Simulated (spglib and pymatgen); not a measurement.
TmPt$_{3}$: one structure

Given:

```xyz
4
Lattice="4.0637 0.0000 0.0000 0.0000 4.0637 0.0000 0.0000 0.0000 4.0637" Properties=species:S:1:pos:R:3 pbc="T T T"
Tm     0.0000     0.0000     0.0000
Pt     2.0319     2.0319     0.0000
Pt     0.0000     2.0319     2.0319
Pt     2.0319     0.0000     2.0319
```

**Question.** Reduce this cell to its standard setting and name the space group.

**Answer.** Cubic, point group m-3m, Pearson symbol cP4, Cu3Au type structure; the primitive cell holds 4 atoms. Sites, in one of the equivalent choices of origin:

Space group Pm-3m (No. 221); a = 4.0637 Å, b = 4.0637 Å, c = 4.0637 Å, α = 90.00°, β = 90.00°, γ = 90.00°

| atom | site | symmetry | x | y | z |
|---|---|---|---|---|---|
| Tm | 1a | m-3m | 0.0000 | 0.0000 | 0.0000 |
| Pt | 3c | 4/mm.m | 0.0000 | 0.5000 | 0.5000 |

The structure is the DFT-relaxed one (GGA, GGA+U or r2SCAN) of Materials Project entry mp-2351. By spglib and pymatgen, symprec 0.01 Å.
